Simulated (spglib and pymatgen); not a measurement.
Space group P4/mbm (No. 127); a = b = 7.239 Å, c = 4.121 Å, α = β = γ = 90.00°

```csv
atom,site,symmetry,x,y,z
Nd,4g,m.2m,0.1830,0.3170,0.0000
B,4h,m.2m,0.4118,0.0882,0.5000
B,8j,m..,0.1737,0.0387,0.5000
B,4e,4..,0.0000,0.0000,0.2050
```

Question: Expand the sites to the full conventional cell.

Answer: 20 atoms, in fractional coordinates:

```tsv
atom	x	y	z
Nd	0.1830	0.3170	0.0000
Nd	0.3170	0.8170	0.0000
Nd	0.6830	0.1830	0.0000
Nd	0.8170	0.6830	0.0000
B	0.0882	0.5882	0.5000
B	0.4118	0.0882	0.5000
B	0.5882	0.9118	0.5000
B	0.9118	0.4118	0.5000
B	0.0387	0.8263	0.5000
B	0.1737	0.0387	0.5000
B	0.3263	0.5387	0.5000
B	0.4613	0.3263	0.5000
B	0.5387	0.6737	0.5000
B	0.6737	0.4613	0.5000
B	0.8263	0.9613	0.5000
B	0.9613	0.1737	0.5000
B	0.0000	0.0000	0.2050
B	0.0000	0.0000	0.7950
B	0.5000	0.5000	0.2050
B	0.5000	0.5000	0.7950
```

Structure: Materials Project mp-1632, relaxed with DFT. Analysis: spglib and pymatgen, 0.01 Å.
